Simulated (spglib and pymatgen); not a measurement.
Simulated powder pattern, Fe Kα, λ = 1.93735 Å (kinematic, ideal powder, no thermal factors, no anomalous dispersion; the 14 strongest lines at most, above 1 %, up to 2θ = 90°):

```json
[
 {"2θ (°)": "16.19", "I/Imax (%)": "15"},
 {"2θ (°)": "34.17", "I/Imax (%)": "24"},
 {"2θ (°)": "38.26", "I/Imax (%)": "33"},
 {"2θ (°)": "43.75", "I/Imax (%)": "20"},
 {"2θ (°)": "48.03", "I/Imax (%)": "100"},
 {"2θ (°)": "48.22", "I/Imax (%)": "73"},
 {"2θ (°)": "49.98", "I/Imax (%)": "42"},
 {"2θ (°)": "51.20", "I/Imax (%)": "14"},
 {"2θ (°)": "61.94", "I/Imax (%)": "12"},
 {"2θ (°)": "64.49", "I/Imax (%)": "23"},
 {"2θ (°)": "71.98", "I/Imax (%)": "11"},
 {"2θ (°)": "76.16", "I/Imax (%)": "26"},
 {"2θ (°)": "81.89", "I/Imax (%)": "10"},
 {"2θ (°)": "89.93", "I/Imax (%)": "10"}
]
```

Task: Pick the candidate that matches the pattern.
A. Sc5Ge3, P6₃/mcm (No. 193), a = b = 7.9430 Å, c = 5.9124 Å, α = β = 90.00°, γ = 120.00°
B. ScI3, P6₃/mmc (No. 194), a = b = 10.8119 Å, c = 3.8134 Å, α = β = 90.00°, γ = 120.00°
C. Fe3Ge, Pm-3m (No. 221), a = b = c = 3.6605 Å, α = β = γ = 90.00°
D. ScCl3, R-3, hexagonal axes (No. 148), a = b = 6.4087 Å, c = 18.2511 Å, α = β = 90.00°, γ = 120.00°

Result: A, Sc5Ge3, P6₃/mcm (No. 193), a = b = 7.9430 Å, c = 5.9124 Å, α = β = 90.00°, γ = 120.00°

Other candidates: ScI3, DFT-relaxed, Materials Project mp-1186991; ScCl3, DFT-relaxed, Materials Project mp-23309; Fe3Ge, DFT-relaxed, Materials Project mp-20344.

Structure: Materials Project mp-17190, relaxed with DFT. (spglib and pymatgen; tolerance 0.01 Å.)
